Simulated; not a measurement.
Worked example: self-consistent single point of PbO (P4mm, 4 atoms in the cell) in the unnamed code.

Level of theory: PBE, PAW files (plane waves; the unnamed code).

The change in words: lattice scaled by 0.98; basis.ecutwfc: 420 eV → 565 eV. Reference geometry:
```
CELL_PARAMETERS angstrom
      3.99194     0.00000     0.00000
      0.00000     3.99194     0.00000
      0.00000     0.00000     5.03506
ATOMIC_POSITIONS crystal
  Pb 0.50000 0.00000 0.77493
  Pb 0.00000 0.50000 0.23500
  O  0.50000 0.50000 0.00000
  O  0.00000 0.00000 0.00000
```

Reference input (self-consistent single point, DFT, PBE, plane waves, PAW files): basis.ecutwfc = 420 eV; kpoints.mp_grid.grid = 6 6 5; hamiltonian.xc = pbe; hamiltonian.pseudopotentials = {kind: paw} (the program's default PAW files); scf.occupations.method = fermi_dirac; scf.occupations.width = 0.02 eV. This run's input differs from it in these lines:

Input for the unnamed code:
```diff
@@ -3,5 +3,5 @@
   lattice:
-    - [3.991940, 0.000000, 0.000000]
-    - [0.000000, 3.991940, 0.000000]
-    - [0.000000, 0.000000, 5.035060]
+    - [3.912101, 0.000000, 0.000000]
+    - [0.000000, 3.912101, 0.000000]
+    - [0.000000, 0.000000, 4.934359]
   atoms:
@@ -12,3 +12,3 @@
 basis:
-  ecutwfc: 420.0
+  ecutwfc: 565.0
 kpoints:
```

The program printed (abridged):

```
SCF iter   1: F=—  HF=-24952.109644 eV  |F-HF|=—  |Δ(HF+E_count)|=         —  Δρ=5.03e-2  dr2=2.12e0  ethr=3.10e-3  ⟨swp⟩=6.2  Hψ=3298  notcnv=0
all-band conjugate gradients solve this SCF's bands
preconditioner: auto → Resta (q_TF=auto, 2.454 Å⁻¹)
SCF iter   2: F=—  HF=-24951.692191 eV  |F-HF|=—  |Δ(HF+E_count)|=   4.17e-1  Δρ=2.29e-2  dr2=4.39e-1  ethr=3.10e-3  ⟨swp⟩=3.0  Hψ=1682  notcnv=0
   [... lines left out ...]
SCF iter   5: F=—  HF=-24951.643018 eV  |F-HF|=—  |Δ(HF+E_count)|=   1.29e-3  Δρ=4.26e-4  dr2=1.58e-4  ethr=3.52e-6  ⟨swp⟩=2.1  Hψ=1169  notcnv=0
SCF iter   6: F=—  HF=-24951.643296 eV  |F-HF|=—  |Δ(HF+E_count)|=   2.78e-4  Δρ=7.44e-5  dr2=4.36e-6  ethr=3.96e-7  ⟨swp⟩=2.5  Hψ=1399  notcnv=0
SCF iter   7: F=—  HF=-24951.643384 eV  |F-HF|=—  |Δ(HF+E_count)|=   8.70e-5  Δρ=2.05e-5  dr2=3.52e-7  ethr=1.09e-8  ⟨swp⟩=2.1  Hψ=1281  notcnv=0
SCF iter   8: F=-24951.643384 eV  HF=-24951.643384 eV  |F-HF|=3.54e-8  |Δ(HF+E_count)|=   6.29e-7  Δρ=5.70e-6  dr2=2.70e-8  ethr=2.50e-10  ⟨swp⟩=8.0  Hψ=3653  notcnv=0
SCF 1 converged in 8 iterations: F = -24951.643384 eV  dr2 = 2.70e-8
Free energy (F): -24951.643384 eV
Internal energy: -24951.643384 eV  (E = F + TS)
E sigma→0 (E₀):  -24951.643384 eV
Fermi energy:    10.196827 eV
--- Forces (eV/Å), atoms counted from 1 ---
  atom   1  Pb     0.00000000     0.00000000    -1.92495452
  atom   2  Pb    -0.00000000     0.00000000     1.44147997
  atom   3  O     -0.00000000     0.00000000     0.24173479
  atom   4  O      0.00000000     0.00000000     0.24173479
--- Stress (GPa, compression-positive) ---
       12.263789       0.000000       0.000000
        0.000000      12.263789       0.000000
        0.000000       0.000000      10.564105
  P = ⅓ Tr σ = 11.6972 GPa (116.972 kbar)
  The stress holds the Pulay correction. Without it, at fixed plane waves, as pw.x and ABINIT print it: P = 11.6840 GPa
```

The run converged in 8 iterations. Against the reference run the free energy rises by 59.0 meV/atom, the pressure goes from 5.25 to 11.70 GPa, the largest force goes from 0.950 to 1.925 eV/Å and the gap on the mesh goes from 1.395 to 1.293 eV.

The starting cell has typed, rounded lattice constants, without a prior relaxation at this level. Its lattice was rescaled by up to half a per cent. One atom was moved a little off its site on purpose. For this run, on top of that: lattice scaled by 0.98. Spin-orbit coupling is off. Forces in this geometry exceed 1 eV/Å. The unnamed code's pressure includes its estimate of the finite-basis (Pulay) stress.
